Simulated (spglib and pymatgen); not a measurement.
# Sc2S3: one structure

```cif
data_S12Sc8
_chemical_formula_sum 'Sc8 S12'
_space_group_name_H-M_alt 'C2/m'
_space_group_IT_number 12
_space_group_name_Hall '-C 2y'
_cell_length_a 6.40902
_cell_length_b 11.08837
_cell_length_c 6.37925
_cell_angle_alpha 90.000
_cell_angle_beta 109.560
_cell_angle_gamma 90.000
loop_
_atom_site_label
_atom_site_type_symbol
_atom_site_symmetry_multiplicity
_atom_site_Wyckoff_symbol
_atom_site_fract_x
_atom_site_fract_y
_atom_site_fract_z
_atom_site_occupancy
Sc1 Sc 4 h 0.50000 0.16713 0.50000 1
Sc2 Sc 2 c 0.50000 0.50000 0.50000 1
Sc3 Sc 2 b 0.00000 0.50000 0.00000 1
S1 S 8 j 0.24859 0.33788 0.25913 1
S2 S 4 i 0.26169 0.00000 0.25532 1
```

Question: Compute the powder pattern for neutron radiation (λ = 1.5401 Å).

Answer: Simulated powder pattern, neutron, λ = 1.5401 Å (kinematic, ideal powder, no thermal factors, coherent scattering alone; the 30 strongest lines at most, above 1 %, up to 2θ = 90°):

```json
[
 {"2θ (°)": "14.72", "I/Imax (%)": "38", "hkl": "(001)"},
 {"2θ (°)": "16.70", "I/Imax (%)": "15", "hkl": "(110)"},
 {"2θ (°)": "18.76", "I/Imax (%)": "12", "hkl": "(-1 1 1)"},
 {"2θ (°)": "28.25", "I/Imax (%)": "9.8", "hkl": "(-2 0 1)"},
 {"2θ (°)": "28.28", "I/Imax (%)": "19", "hkl": "(130)"},
 {"2θ (°)": "29.55", "I/Imax (%)": "16", "hkl": "(200)"},
 {"2θ (°)": "29.57", "I/Imax (%)": "31", "hkl": "(-1 3 1)"},
 {"2θ (°)": "29.69", "I/Imax (%)": "15", "hkl": "(002)"},
 {"2θ (°)": "34.30", "I/Imax (%)": "50", "hkl": "(-2 0 2)"},
 {"2θ (°)": "34.31", "I/Imax (%)": "100", "hkl": "(131)"},
 {"2θ (°)": "37.52", "I/Imax (%)": "10", "hkl": "(-1 3 2)"},
 {"2θ (°)": "45.12", "I/Imax (%)": "9.9", "hkl": "(132)"},
 {"2θ (°)": "49.21", "I/Imax (%)": "53", "hkl": "(-3 3 1)"},
 {"2θ (°)": "49.25", "I/Imax (%)": "26", "hkl": "(060)"},
 {"2θ (°)": "49.37", "I/Imax (%)": "26", "hkl": "(202)"},
 {"2θ (°)": "49.39", "I/Imax (%)": "52", "hkl": "(-1 3 3)"},
 {"2θ (°)": "51.65", "I/Imax (%)": "14", "hkl": "(330)+(-3 3 2)"},
 {"2θ (°)": "58.49", "I/Imax (%)": "9.5", "hkl": "(260)"},
 {"2θ (°)": "58.53", "I/Imax (%)": "19", "hkl": "(-3 3 3)+(331)"},
 {"2θ (°)": "61.33", "I/Imax (%)": "18", "hkl": "(400)"},
 {"2θ (°)": "61.39", "I/Imax (%)": "37", "hkl": "(-2 6 2)"},
 {"2θ (°)": "61.65", "I/Imax (%)": "18", "hkl": "(004)"},
 {"2θ (°)": "72.27", "I/Imax (%)": "15", "hkl": "(-4 0 4)"},
 {"2θ (°)": "72.31", "I/Imax (%)": "29", "hkl": "(262)"},
 {"2θ (°)": "82.36", "I/Imax (%)": "25", "hkl": "(-5 3 3)"},
 {"2θ (°)": "82.39", "I/Imax (%)": "25", "hkl": "(460)"},
 {"2θ (°)": "82.44", "I/Imax (%)": "25", "hkl": "(191)"},
 {"2θ (°)": "82.63", "I/Imax (%)": "25", "hkl": "(333)"},
 {"2θ (°)": "82.64", "I/Imax (%)": "25", "hkl": "(-3 3 5)"},
 {"2θ (°)": "82.67", "I/Imax (%)": "25", "hkl": "(064)"}
]
```

The structure is the DFT-relaxed one (GGA, GGA+U or r2SCAN) of Materials Project entry mp-684969. Analysis: spglib and pymatgen, 0.01 Å.
